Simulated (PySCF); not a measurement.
Gas-phase reaction: 2 GeBr₂ + 5 F₂ ⇌ 2 GeF₃ + 4 BrF

Computed with PySCF (xtb for GFN2) and rigid-rotor harmonic-oscillator thermochemistry at 1 bar. † marks an energy on the PBE0/def2-TZVP geometry and frequencies; other levels use their own. CCSD(T) freezes the core. Open shells (unrestricted): GeF₃ (multiplicity 2); the rest are closed-shell singlets. GFN2 has no spin-polarisation term. Br, Ge: all electrons, no relativistic terms. GeF₃: computed as isolated molecules; such fragments, hydroxides, amides, oligomers or adducts are transient or little studied in the gas. CCSD(T) isn't extrapolated to the basis-set limit; its ΔH°(298 K) is -1463.2 kJ in def2-SVP and -1576.9 kJ in def2-TZVPP. The harmonic model lacks anharmonicity and excited electronic states, which grow with temperature; levels with a mode under 35 cm⁻¹ are left out. Soft modes under 120 cm⁻¹ make the harmonic entropy rough for GeBr₂.

ΔH° and ΔS° at 298 K: BLYP/def2-TZVP† -1491 kJ, -133 J/K; CCSD(T)/def2-SVP† -1463 kJ, -133 J/K; CCSD(T)/def2-TZVPP† -1577 kJ, -133 J/K; GFN2-xTB -1190 kJ, -80 J/K; HF/def2-TZVP† -1814 kJ, -133 J/K.

Question: With the heat capacities included, give log10 K (1 bar) at 600, 800, 1000, 1400, 1600 K from BLYP/def2-TZVP†, CCSD(T)/def2-SVP†, CCSD(T)/def2-TZVPP†, GFN2-xTB, HF/def2-TZVP†.

Answer: 
| T (K) | BLYP/def2-TZVP† | CCSD(T)/def2-SVP† | CCSD(T)/def2-TZVPP† | GFN2-xTB | HF/def2-TZVP† |
|---|---|---|---|---|---|
| 600 | 123.0 | 120.5 | 130.4 | 99.5 | 151.1 |
| 800 | 90.6 | 88.7 | 96.2 | 73.8 | 111.7 |
| 1000 | 71.2 | 69.7 | 75.7 | 58.4 | 88.1 |
| 1400 | 49.1 | 48.0 | 52.3 | 40.8 | 61.1 |
| 1600 | 42.2 | 41.3 | 45.0 | 35.4 | 52.7 |
